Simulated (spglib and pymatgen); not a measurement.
Simulated powder pattern, Fe Kα, λ = 1.93735 Å (kinematic, ideal powder, no thermal factors, no anomalous dispersion; the 14 strongest lines at most, above 1 %, up to 2θ = 90°):

```tsv
2θ (°)	I/Imax (%)
18.25	58
18.54	100
25.10	29
31.56	25
32.05	30
34.21	19
39.04	53
46.75	14
48.57	32
50.09	22
52.77	33
57.78	16
62.58	20
65.10	18
```

To which candidate does the pattern belong?
A. K2TaCuSe4, Fddd, origin choice 1 (No. 70), a = 5.7735 Å, b = 13.8199 Å, c = 24.4356 Å, α = β = γ = 90.00°
B. K2VCuSe4, Fddd, origin choice 1 (No. 70), a = 5.6472 Å, b = 13.5608 Å, c = 23.8806 Å, α = β = γ = 90.00°
C. KHo2CuSe4, Cmcm (No. 63), a = 4.1004 Å, b = 14.0279 Å, c = 14.3360 Å, α = β = γ = 90.00°
D. KNb(CuSe2)2, Ama2 (No. 40), a = 7.7936 Å, b = 19.2292 Å, c = 5.7274 Å, α = β = γ = 90.00°

A, K2TaCuSe4, Fddd, origin choice 1 (No. 70), a = 5.7735 Å, b = 13.8199 Å, c = 24.4356 Å, α = β = γ = 90.00°

Other candidates: KHo2CuSe4, DFT-relaxed, Materials Project mp-16559; K2VCuSe4, DFT-relaxed, Materials Project mp-15220; KNb(CuSe2)2, DFT-relaxed, Materials Project mp-6599.

Coordinates from mp-8972 of the Materials Project (computed, not measured). (spglib and pymatgen; tolerance 0.01 Å.)
